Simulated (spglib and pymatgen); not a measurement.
Space group P2₁/c (No. 14); a = 8.107 Å, b = 13.102 Å, c = 10.466 Å, α = γ = 90.00°, β = 127.59°

```json
[
 {"atom": "K", "site": "4e", "symmetry": "1", "x": "0.8489", "y": "0.3123", "z": "0.0736"},
 {"atom": "K", "site": "4e", "symmetry": "1", "x": "0.3222", "y": "0.3980", "z": "0.1022"},
 {"atom": "K", "site": "4e", "symmetry": "1", "x": "0.3776", "y": "0.1193", "z": "0.0296"},
 {"atom": "Al", "site": "4e", "symmetry": "1", "x": "0.0571", "y": "0.0624", "z": "0.1583"},
 {"atom": "Se", "site": "4e", "symmetry": "1", "x": "0.1711", "y": "0.8976", "z": "0.1305"},
 {"atom": "Se", "site": "4e", "symmetry": "1", "x": "0.3265", "y": "0.1858", "z": "0.3023"},
 {"atom": "Se", "site": "4e", "symmetry": "1", "x": "0.1297", "y": "0.5477", "z": "0.2371"}
]
```

Primitive lattice vectors (Å):
```
 8.1065   0.0000   0.0000
 0.0000  13.1016   0.0000
-6.3842   0.0000   8.2934
```

Question: Give the reciprocal lattice vectors (with 2π) and the volume of the Brillouin zone.

Answer: rows in 1/Å:
```
0.7751  0.0000  0.5967
0.0000  0.4796  0.0000
0.0000  0.0000  0.7576
```

Zone volume 0.2816 Å⁻³.

Question: How many irreducible k-points remain of a Γ-centred 7×4×6 mesh, with time reversal?

Answer: 66 of 168.

The structure is the DFT-relaxed one (GGA, GGA+U or r2SCAN) of Materials Project entry mp-18217. Worked out with spglib and pymatgen to 0.01 Å.
